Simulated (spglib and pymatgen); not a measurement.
K₃NaFeCl₆ in R-3m

Space group R-3m, hexagonal axes (No. 166); a = b = 12.861 Å, c = 6.935 Å, α = β = 90.00°, γ = 120.00°

```json
[
 {"atom": "K", "site": "9e", "symmetry": ".2/m", "x": "0.0000", "y": "0.5000", "z": "0.0000"},
 {"atom": "Na", "site": "3a", "symmetry": "-3m", "x": "0.0000", "y": "0.0000", "z": "0.0000"},
 {"atom": "Fe", "site": "3b", "symmetry": "-3m", "x": "0.0000", "y": "0.0000", "z": "0.5000"},
 {"atom": "Cl", "site": "18h", "symmetry": ".m", "x": "0.1825", "y": "0.0913", "z": "0.2858"}
]
```

Q: Describe the stacking of atomic layers parallel to (100) and the surface mesh of an ideal cut.

A: Surface mesh 6.935 Å × 12.861 Å, angle 90.0°, area 89.19 Å². The stacking repeats (up to a lateral shift) every 3.713 Å. Layers (atoms within 0.1 Å grouped), per mesh:

```csv
layer,height (Å),atoms,formal charge,gap to next (Å)
1,0.00,Cl2,-2,0.66
2,0.66,Cl,-1,0.18
3,0.84,K2,+2,0.18
4,1.02,Cl,-1,0.66
5,1.68,Cl2,-2,1.02
6,2.70,K Fe Na,+4,1.02
```

With formal charges K +1, Na +1, Fe +2, Cl -1: the layers are charged, but a repeat unit that starts at layer 2 has no dipole, Tasker type II (non-polar for that cut).

Coordinates from mp-752477 of the Materials Project (computed, not measured). (spglib and pymatgen; tolerance 0.01 Å.)
